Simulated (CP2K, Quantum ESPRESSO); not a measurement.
A CP2K input for a self-consistent single point of VB4Os (P1, 6 atoms in the cell) (DFT LDA (Pade form), GPW, DZVP-MOLOPT-SR-GTH basis, GTH-PADE potentials (GTH_POTENTIALS)):

```
&GLOBAL
  PROJECT bulk
  RUN_TYPE ENERGY_FORCE
  PRINT_LEVEL MEDIUM
&END GLOBAL
&FORCE_EVAL
  METHOD Quickstep
  STRESS_TENSOR ANALYTICAL
  &DFT
    BASIS_SET_FILE_NAME BASIS_MOLOPT
    POTENTIAL_FILE_NAME GTH_POTENTIALS
    &QS
      METHOD GPW
      EPS_DEFAULT 1E-10
    &END QS
    &MGRID
      CUTOFF 600
      REL_CUTOFF 40
      NGRIDS 5
    &END MGRID
    &SCF
      SCF_GUESS ATOMIC
      EPS_SCF 1E-7
      MAX_SCF 100
      ADDED_MOS 8
      &DIAGONALIZATION
        ALGORITHM STANDARD
      &END DIAGONALIZATION
      &MIXING
        METHOD BROYDEN_MIXING
        ALPHA 0.2
        NBUFFER 8
        BETA 1
      &END MIXING
      &SMEAR ON
        METHOD FERMI_DIRAC
        ELECTRONIC_TEMPERATURE [K] 580.23
      &END SMEAR
    &END SCF
    &KPOINTS
      SCHEME MONKHORST-PACK 8 8 3
      GAMMA_CENTERED T
    &END KPOINTS
    &XC
      &XC_FUNCTIONAL PADE
      &END XC_FUNCTIONAL
    &END XC
    &PRINT
      &MO
        EIGENVALUES T
        OCCUPATION_NUMBERS T
        NDIGITS 8
        FILENAME mo
        &EACH
          QS_SCF 0
        &END EACH
        ADD_LAST NUMERIC
      &END MO
      &MULLIKEN ON
      &END MULLIKEN
    &END PRINT
  &END DFT
  &SUBSYS
    &CELL
      ABC 2.87749000 2.87748962 7.45371000
      ALPHA_BETA_GAMMA 90.00000000 90.00000000 120.00000437
      PERIODIC XYZ
    &END CELL
    &COORD
      SCALED
      V        0.01504700     0.01835000     0.00310000
      B        0.01812200     0.03316900     0.70949500
      B        0.02134300     0.01062800     0.28353300
      B        0.28377200     0.60610400     0.79074300
      B        0.30992200     0.65202300     0.20255400
      Os       0.35179300     0.67972700     0.51057400
    &END COORD
    &KIND V
      BASIS_SET DZVP-MOLOPT-SR-GTH
      POTENTIAL GTH-PADE-q13
    &END KIND
    &KIND B
      BASIS_SET DZVP-MOLOPT-SR-GTH
      POTENTIAL GTH-PADE-q3
    &END KIND
    &KIND Os
      BASIS_SET DZVP-MOLOPT-SR-GTH
      POTENTIAL GTH-PADE-q16
    &END KIND
  &END SUBSYS
  &PRINT
    &FORCES ON
    &END FORCES
    &STRESS_TENSOR ON
    &END STRESS_TENSOR
  &END PRINT
&END FORCE_EVAL
```

Translate this input to Quantum ESPRESSO.

This is the input that was run; spellings and numerical settings could be chosen otherwise.

```fortran
&control
   calculation = 'scf'
   prefix = 'vb4os'
   outdir = './work'
   pseudo_dir = './'
   tprnfor = .true.
   tstress = .true.
/
&system
   ibrav = 0
   nat = 6
   ntyp = 3
   ecutwfc = 50
   ecutrho = 400
   occupations = 'smearing'
   smearing = 'fermi-dirac'
   degauss = 0.0036749
/
&electrons
   conv_thr = 1e-10
   mixing_beta = 0.3
/
ATOMIC_SPECIES
V     50.9415  v_lda_v1.4.uspp.F.UPF
B     10.8100  b_lda_v1.4.uspp.F.UPF
Os   190.2300  os_lda_v1.2.uspp.F.UPF
ATOMIC_POSITIONS angstrom
V     0.01689662    0.04572781    0.02310650
B     0.00442414    0.08265645    5.28836998
B     0.04612329    0.02648475    2.11337276
B    -0.05547801    1.51039844    5.89396901
B    -0.04629738    1.62482762    1.50977878
Os    0.03432702    1.69386541    3.80567053
K_POINTS automatic
8 8 3  0 0 0
CELL_PARAMETERS angstrom
   2.87749000     0.00000000     0.00000000
  -1.43874500     2.49197900     0.00000000
   0.00000000     0.00000000     7.45371000
```

Basis settings and potentials, where a program has them, do not carry over. This input uses DFT, LDA (PZ), plane waves, GBRV 1.5 ultrasoft (LDA) pseudopotentials. LDA parametrisations can differ slightly between programs.

The starting cell comes from a database of computed structures (which also holds hypothetical and non-ambient phases and stackings), without a prior relaxation at this level. Its atoms were displaced at random from the sites of space group no. 187.
